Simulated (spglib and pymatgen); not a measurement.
```cif
data_Os4Ti12
_chemical_formula_sum 'Ti12 Os4'
_space_group_name_H-M_alt 'Fm-3m'
_space_group_IT_number 225
_space_group_name_Hall '-F 4 2 3'
_cell_length_a 6.31794
_cell_length_b 6.31794
_cell_length_c 6.31794
_cell_angle_alpha 90.000
_cell_angle_beta 90.000
_cell_angle_gamma 90.000
loop_
_atom_site_label
_atom_site_type_symbol
_atom_site_symmetry_multiplicity
_atom_site_Wyckoff_symbol
_atom_site_fract_x
_atom_site_fract_y
_atom_site_fract_z
_atom_site_occupancy
Ti1 Ti 8 c 0.25000 0.25000 0.25000 1
Ti2 Ti 4 b 0.50000 0.50000 0.50000 1
Os1 Os 4 a 0.00000 0.00000 0.00000 1
```

Problem. Do the factor-group analysis of the Γ-point phonons.

Solution. Point group m-3m, 4 atoms in the primitive cell, 12 modes. Γ = T2g + 3T1u. Acoustic: T1u. IR active: 2T1u. Raman active: T2g. Silent: none. (Labels as in phonopy's character tables, standard setting.)

Structure: Materials Project mp-865899, relaxed with DFT. (spglib and pymatgen; tolerance 0.01 Å.)
